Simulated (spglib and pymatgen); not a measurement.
```
CELL_PARAMETERS angstrom
      6.51152    -1.73502     0.00000
      6.51152     1.73502     0.00000
     -2.85984     0.00000     5.44378
ATOMIC_POSITIONS crystal
  Ti 0.00000 0.00000 0.00000
  Cr 0.26392 0.26392 0.27820
  Cr 0.73608 0.73608 0.72180
  S  0.36491 0.36491 0.02495
  S  0.63509 0.63509 0.97505
  S  0.12924 0.12924 0.44740
  S  0.87076 0.87076 0.55260
```

Task: Compute the reciprocal basis b1, b2, b3 (a_i·b_j = 2π δ_ij).

Result: rows in 1/Å:
```
 0.4825  -1.8107   0.2535
 0.4825   1.8107   0.2535
 0.0000   0.0000   1.1542
```

Zone volume 2.017 Å⁻³.

Task: Reduce the Γ-centred 8×8×4 Monkhorst–Pack mesh by symmetry and time reversal: how many points are left?

Result: 78 of 256.

Coordinates from mp-1078058 of the Materials Project (computed, not measured). By spglib and pymatgen, symprec 0.01 Å.
